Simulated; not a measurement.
## Input and output of a self-consistent single point for MnSi₂ (P6/mmm, 3 atoms in the cell) (unnamed code)

Computed with PBE (plane waves, PAW; the unnamed code).

This input was run:

Input for the unnamed code:
```yaml
# MnSi2
crystal:
  lattice:
    - [4.214082, 0.000000, 0.000000]
    - [-2.107041, 3.649502, 0.000000]
    - [0.000000, 0.000000, 4.562848]
  atoms:
    - { symbol: Mn, position: [0.000000, 0.000000, 0.000000], spin: 4.0 }
    - { symbol: Si, position: [0.333333, 0.666667, 0.500000] }
    - { symbol: Si, position: [0.666667, 0.333333, 0.500000] }
basis:
  ecutwfc: 420.0 eV
kpoints:
  mp_grid: { grid: [7, 7, 6] }
hamiltonian:
  xc: pbe
  pseudopotentials: { kind: paw }
magnetization:
  spin_polarized: true
scf:
  occupations: { method: methfessel_paxton, width: 0.1 eV }
output:
  forces: true
  eigenvalues: true
  stress: true
```

Output (repeated stretches shortened):

```
WARN the atoms were moved onto the symmetric positions of the space group found under crystal.symmetry.tolerance 1.0e-5 (fractional …
WARN dft: RAYON_NUM_THREADS=1 ignored (pool sized by the plan → 1); use --threads N
Pseudopotentials: kind: paw
Pseudopotential: Mn, paw, valence charge 15
Pseudopotential: Si, paw, valence charge 4
Crystal: 3 atoms, lattice volume = 70.173 Å³
Basis set: ecut = 420 eV, 1377 PW (Γ), exchange–correlation on 60×60×64 points (8 copies of the dense FFT grid, shifted against one another)
Bands: 18, of which v1, the nominal top of the filled ones, is band 12 counted from 1 (11 counted from 0)
Symmetry: 24 space group operations
Space group: P6/mmm (ITA 191), of the structure as read, at distance tolerance 4.1e-5 Å
Magnetic group: BNS 191.233 (UNI 1463), of the structure as read, at distance tolerance 4.1e-5 Å
k-points: 32 of 294
Initial density: superposition of atomic densities (chi_scale 0.1, normalization cell)
Starting moments: Σ|m| = 4 μB on 1 of 3 sites
Initial wavefunctions: pseudopotential atomic-orbital guess
Eigensolver: davidson
Functional: x = pbe(κ = 0.804, μ = 0.2195149727645171), c = pbe(β = 0.06672455060314922)
iter 1 solved again at ethr=3.02e-3 eV; its pass at ethr=3.10e-3 eV (dr2=6.95e-1 eV) is discarded
SCF iter   1: F=—  HF=-5167.680912 eV  |F-HF|=—  |Δ(HF+E_count)|=         —  Δρ=4.10e-2 (↑4.10e-2 ↓2.88e-2)  dr2=7.05e-1  dr2_m=6.68e-1  M=4.598 μB ∫|m|=4.842 μB  β_m=0.30  ethr=3.02e-3  ⟨swp⟩=1.0  Hψ=7535  notcnv=0
Mixer restart at iter 1: flushing history
all-band conjugate gradients solve this SCF's bands
preconditioner: auto → Kerker (q_TF=auto, 2.265 Å⁻¹)
spin=Collinear: Kerker preconditioning applied to the charge; magnetization (m = ρ↑ − ρ↓) channel mixes plain (no charge-response kernel on spin).
SCF iter   2: F=—  HF=-5167.678363 eV  |F-HF|=—  |Δ(HF+E_count)|=   2.55e-3  Δρ=2.73e-2 (↑2.73e-2 ↓1.98e-2)  dr2=4.04e-1  dr2_m=2.91e-1  M=4.573 μB ∫|m|=4.856 μB  β_m=0.62  ethr=3.02e-3  ⟨swp⟩=1.5  Hψ=1396  notcnv=0
SCF iter   3: F=—  HF=-5167.733353 eV  |F-HF|=—  |Δ(HF+E_count)|=   5.50e-2  Δρ=4.00e-3 (↑2.79e-3 ↓4.00e-3)  dr2=2.82e-2  dr2_m=6.09e-4  M=4.525 μB ∫|m|=4.881 μB  β_m=0.73  ethr=1.76e-3  ⟨swp⟩=2.6  Hψ=1967  notcnv=0
SCF iter   4: F=—  HF=-5167.746953 eV  |F-HF|=—  |Δ(HF+E_count)|=   1.36e-2  Δρ=3.18e-3 (↑3.18e-3 ↓1.19e-3)  dr2=5.33e-3  dr2_m=2.02e-3  M=4.524 μB ∫|m|=4.893 μB  β_m=0.76  ethr=1.22e-4  ⟨swp⟩=2.6  Hψ=2536  notcnv=0  defer=54
SCF iter   5: F=—  HF=-5167.745751 eV  |F-HF|=—  |Δ(HF+E_count)|=   1.20e-3  Δρ=9.50e-4 (↑9.50e-4 ↓3.54e-4)  dr2=6.71e-4  dr2_m=1.49e-4  M=4.523 μB ∫|m|=4.896 μB  β_m=0.88  ethr=2.32e-5  ⟨swp⟩=2.7  Hψ=1888  notcnv=0  defer=54
SCF iter   6: F=—  HF=-5167.745736 eV  |F-HF|=—  |Δ(HF+E_count)|=   1.48e-5  Δρ=1.97e-4 (↑1.97e-4 ↓1.59e-4)  dr2=9.66e-5  dr2_m=1.68e-6  M=4.522 μB ∫|m|=4.900 μB  β_m=0.94  ethr=2.92e-6  ⟨swp⟩=2.4  Hψ=1637  notcnv=0  defer=57
SCF iter   7: F=—  HF=-5167.743196 eV  |F-HF|=—  |Δ(HF+E_count)|=         —  Δρ=3.50e-4 (↑1.46e-4 ↓3.50e-4)  dr2=7.71e-5  dr2_m=3.07e-5  M=4.539 μB ∫|m|=4.907 μB  β_m=0.94  ethr=4.20e-7  ⟨swp⟩=2.4  Hψ=1661  notcnv=0  defer=58
Mixer restart at iter 7: flushing history
iteration 7: the input's own smearing fills from here on; a Gaussian of 0.1 eV has filled iterations ahead of it
SCF iter   8: F=—  HF=-5167.743236 eV  |F-HF|=—  |Δ(HF+E_count)|=   4.07e-5  S|Δr|=    0.00e0  Δρ=2.57e-4 (↑2.56e-4 ↓2.57e-4)  dr2=1.58e-4  dr2_m=8.27e-7  M=4.539 μB ∫|m|=4.904 μB  β_m=0.75  ethr=3.35e-7  ⟨swp⟩=2.0  Hψ=1774  notcnv=0  defer=58
SCF iter   9: F=—  HF=-5167.743212 eV  |F-HF|=—  |Δ(HF+E_count)|=   2.38e-5  S|Δr|=    0.00e0  Δρ=1.12e-4 (↑8.01e-5 ↓1.12e-4)  dr2=2.63e-5  dr2_m=6.96e-7  M=4.539 μB ∫|m|=4.906 μB  β_m=0.65  ethr=3.35e-7  ⟨swp⟩=2.0  Hψ=1761  notcnv=0  defer=58
SCF iter  10: F=—  HF=-5167.743209 eV  |F-HF|=—  |Δ(HF+E_count)|=   3.00e-6  S|Δr|=    0.00e0  Δρ=2.73e-5 (↑2.46e-5 ↓2.73e-5)  dr2=2.38e-6  dr2_m=5.69e-8  M=4.539 μB ∫|m|=4.906 μB  β_m=0.83  ethr=1.14e-7  ⟨swp⟩=1.7  Hψ=1271  notcnv=0  defer=58
SCF iter  11: F=—  HF=-5167.743209 eV  |F-HF|=—  |Δ(HF+E_count)|=   1.60e-7  S|Δr|=    0.00e0  Δρ=7.79e-6 (↑6.09e-6 ↓7.79e-6)  dr2=1.65e-7  dr2_m=2.01e-9  M=4.539 μB ∫|m|=4.906 μB  β_m=0.91  ethr=1.03e-8  ⟨swp⟩=1.9  Hψ=1376  notcnv=0  defer=58
SCF iter  12: F=-5167.743209 eV  HF=-5167.743209 eV  |F-HF|=3.14e-9  |Δ(HF+E_count)|=   1.65e-8  S|Δr|=    0.00e0  Δρ=1.62e-6 (↑9.69e-7 ↓1.62e-6)  dr2=5.13e-9  dr2_m=1.26e-10  M=4.539 μB ∫|m|=4.906 μB  ethr=4.35e-10  ⟨swp⟩=6.1  Hψ=4265  notcnv=0
SCF 1 converged in 12 iterations: F = -5167.743209 eV  dr2 = 5.13e-9
Stability not checked (fill_not_monotonic)
SCF converged after 12 iterations
Magnetization: 4.5394 μB (13.7697 up, 9.2303 down)
Absolute magnetization: 4.9066 μB (∫|ρ↑−ρ↓|, with the PAW one-centre terms)
Spin contamination: 0.2500 ħ² per cell (⟨S²⟩ above its minimum at these occupations)
Per-site moments (μB) at R_I (Å): [(4.560940642440578, 1.3758214515999976), (-0.024051671076426737, 1.003613059024226), (-0.024051671076426744, 1.003613059024226)]
Free energy (F): -5167.743209 eV
Harris-Foulkes:  -5167.743209 eV  (|F-HF|=3.14e-9)
Internal energy: -5167.745254 eV  (E = F + TS)
E sigma→0 (E₀):  -5167.743721 eV
Entropy (-TS):   0.002045 eV (0.682 meV/atom)
Fermi energy:    6.528531 eV
--- Per-component energies (eV) ---
  E_band       = -363.382394
  E_kinetic    = 370.465929
  E_local      = -2892.100144  (includes V_loc(G=0)·N_el)
  E_nonlocal   = 303.938193
  E_hartree    = 1199.040772
  E_xc         = -216.479846
  E_vxc        = -228.748028  (∫ρ·V_xc dr)
  E_paw        = -2332.368311  (= ΣΔE_a)
  E_vpaw       = -315.023430  (= ΣTr[D̂ρ^β])
  E_aug_tail   = 0.000004  (compensation charges beyond the density's cutoff)
  E_ewald      = -1600.241851
  E_smearing   = 0.002045  (= −TS)
  E_closure    = 0.000000  (closes the sum)
  Σ components = -5167.743209   (vs F -5167.743209, Δ=0.00e0)
--- Forces (eV/Å), atoms counted from 1 ---
  atom   1  Mn    -0.00000000    -0.00000000     0.00000000
   [... zero for the other atoms too ...]
  max |Σ_I F_I| component: 2.22e-16 eV/Å
--- Stress (GPa, compression-positive) ---
      -10.393761      -0.000000       0.000000
       -0.000000     -10.393761       0.000000
        0.000000       0.000000     -12.142305
  P = ⅓ Tr σ = -10.9766 GPa (-109.766 kbar)
  The stress holds the Pulay correction. Without it, at fixed plane waves, as pw.x and ABINIT print it: P = -11.0046 GPa
--- Band table (eV; the first three rows and the last of 64) ---
  k-point 0 ↑: bands = ["-75.5892", "-44.3484", "-44.3308", "-44.3308", "-4.5464", "3.0163", "3.0163", "3.0570", "3.3510", "3.3510", "3.7695", "4.7942", "4.7942", "5.5407", "5.5872", "7.7396", "7.7396", "11.4989"]
  k-point 1 ↑: bands = ["-75.5892", "-44.3484", "-44.3308", "-44.3308", "-4.4663", "2.4762", "3.0706", "3.0706", "3.3101", "3.3101", "3.3424", "4.7340", "4.7340", "5.6093", "7.0014", "7.9561", "7.9561", "11.1480"]
  k-point 2 ↑: bands = ["-75.5892", "-44.3485", "-44.3308", "-44.3308", "-4.2892", "1.4059", "3.1941", "3.1941", "3.2331", "3.2331", "3.3386", "4.5982", "4.5982", "5.7600", "8.4731", "8.4731", "9.2340", "10.5344"]
  k-point 31 ↓: bands = ["-70.9904", "-39.8234", "-39.8144", "-39.8141", "-2.1287", "-1.0082", "1.9026", "3.7561", "4.7336", "6.8175", "7.3441", "7.5387", "7.5853", "7.6662", "7.9362", "9.6528", "9.9166", "12.2505"]
```

The run converged in 12 iterations.

The starting cell was generated: these elements placed on a structure prototype, without a prior relaxation; it need not be a known phase or ordering of this composition. With one magnetic atom in the cell only a parallel order is possible. With a pressure of about -11 GPa the cell is away from its equilibrium volume at this level. The unnamed code's pressure includes its estimate of the finite-basis (Pulay) stress.
